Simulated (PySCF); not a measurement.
CH6GeO, SMILES [CH3][GeH2][OH].

Coordinates come from a B3LYP-D3(BJ)/def2-SVP optimisation. One conformer was computed; it need not be the lowest.

Level of theory: B3LYP-D3(BJ)/def2-SVP in PySCF 2.14.0.

Frequencies are harmonic and unscaled.

```tsv
mode	ν (cm⁻¹)	IR (km/mol)	Raman (Å⁴/amu)	depolarisation	moving atoms (share of kinetic energy)
1	123	0.3	0.0	–	H 94 %
2	164	75.5	3.8	0.75	H 88 %
3	203	45.3	1.0	0.75	O 44 %, H 27 %, C 16 %, Ge 12 %
4	449	20.1	2.5	0.71	H 94 %
5	592	19.2	16.9	0.19	C 64 %, H 20 %, Ge 15 %
6	654	24.9	14.3	0.71	H 95 %
7	687	115.0	5.7	0.23	O 70 %, Ge 19 %, H 10 %
8	727	41.4	7.7	0.73	H 78 %, O 11 %, C 9 %
9	850	38.9	8.4	0.75	H 82 %, C 16 %
10	859	88.2	18.5	0.73	H 92 %
11	869	85.4	13.4	0.75	H 92 %
12	914	90.1	5.2	0.74	H 90 %, O 8 %
13	1256	7.2	1.6	0.04	H 80 %, C 19 %
14	1434	2.7	12.5	0.75	H 96 %
15	1437	3.0	12.1	0.75	H 95 %
16	2090	164.2	160.7	0.21	H 99 %
17	2151	124.4	147.8	0.24	H 99 %
18	3036	4.8	134.4	0.00	H 97 %
19	3132	6.4	84.3	0.75	H 91 %, C 9 %
20	3142	4.4	80.9	0.75	H 90 %, C 10 %
21	3845	52.3	92.6	0.27	H 94 %
```
